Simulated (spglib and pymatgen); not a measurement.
# Ce2BiN in P4/nmm

```cif
data_Bi2Ce4N2
_chemical_formula_sum 'Ce4 Bi2 N2'
_space_group_name_H-M_alt 'P4/nmm :1'
_space_group_IT_number 129
_space_group_name_Hall 'P 4ab 2ab -1ab'
_cell_length_a 4.72410
_cell_length_b 4.72410
_cell_length_c 9.39656
_cell_angle_alpha 90.000
_cell_angle_beta 90.000
_cell_angle_gamma 90.000
loop_
_space_group_symop_operation_xyz
  'x, y, z'
  '-y+1/2, x+1/2, z'
  '-x, -y, z'
  'y+1/2, -x+1/2, z'
  'x+1/2, -y+1/2, -z'
  '-y, -x, -z'
  '-x+1/2, y+1/2, -z'
  'y, x, -z'
  '-x+1/2, -y+1/2, -z'
  'y, -x, -z'
  'x+1/2, y+1/2, -z'
  '-y, x, -z'
  '-x, y, z'
  'y+1/2, x+1/2, z'
  'x, -y, z'
  '-y+1/2, -x+1/2, z'
loop_
_atom_site_label
_atom_site_type_symbol
_atom_site_symmetry_multiplicity
_atom_site_Wyckoff_symbol
_atom_site_fract_x
_atom_site_fract_y
_atom_site_fract_z
_atom_site_occupancy
Ce1 Ce 2 a 0.00000 0.00000 0.00000 1
Ce2 Ce 2 c 0.50000 0.00000 0.32531 1
Bi1 Bi 2 c 0.00000 0.50000 0.30047 1
N1 N 2 c 0.50000 0.00000 0.08576 1
```

### Question
Describe the stacking of atomic layers parallel to (001) and the surface mesh of an ideal cut.

### Answer
Surface mesh 4.724 Å × 4.724 Å, angle 90.0°, area 22.32 Å². The stacking repeats (up to a lateral shift) every 9.397 Å. Layers (atoms within 0.1 Å grouped), per mesh:

| layer | height (Å) | atoms | gap to next (Å) |
|---|---|---|---|
| 1 | 0.00 | Ce | 0.23 |
| 2 | 0.23 | Bi | 2.02 |
| 3 | 2.25 | N | 0.81 |
| 4 | 3.06 | Ce2 | 0.81 |
| 5 | 3.86 | N | 2.02 |
| 6 | 5.88 | Bi | 0.23 |
| 7 | 6.11 | Ce | 3.28 |

The structure is the DFT-relaxed one (GGA, GGA+U or r2SCAN) of Materials Project entry mp-1078363. Worked out with spglib and pymatgen to 0.01 Å.
